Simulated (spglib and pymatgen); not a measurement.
**EuNi$_{4}$B: one structure**

Space group P6/mmm (No. 191); a = 5.0756 Å, b = 5.0756 Å, c = 6.9046 Å, α = 90.00°, β = 90.00°, γ = 120.00°

```
atom  site  symmetry       x       y       z
----  ----  --------  ------  ------  ------
Eu      1a     6/mmm  0.0000  0.0000  0.0000
Eu      1b     6/mmm  0.0000  0.0000  0.5000
Ni      2c      -6m2  0.3333  0.6667  0.0000
Ni      6i       2mm  0.5000  0.5000  0.2945
B       2d      -6m2  0.3333  0.6667  0.5000
```

Problem. Which reflections appear in the electron diffraction pattern down [211]?

Solution. one of each Friedel pair, out to 0.94 1/Å (kinematic intensities, thin crystal, no double diffraction; above 0.5 % of the strongest):

```
hkl      g (1/Å)  d (Å)  I (%)
-------  -------  -----  -----
1 0 -2     0.368  2.715     43
1 -2 0     0.394  2.538     49
2 -2 -2    0.539  1.854    9.3
0 2 -2     0.539  1.854    9.3
2 0 -4     0.737  1.358     20
2 -4 0     0.788  1.269    100
3 -2 -4    0.835  1.197    1.6
1 2 -4     0.835  1.197    1.6
3 -4 -2    0.870  1.150    9.5
1 -4 2     0.870  1.150    9.5
3 -1 -5    0.942  1.062    0.6
2 1 -5     0.942  1.062    0.6
```

Coordinates from mp-1103796 of the Materials Project (computed, not measured). By spglib and pymatgen, symprec 0.01 Å.
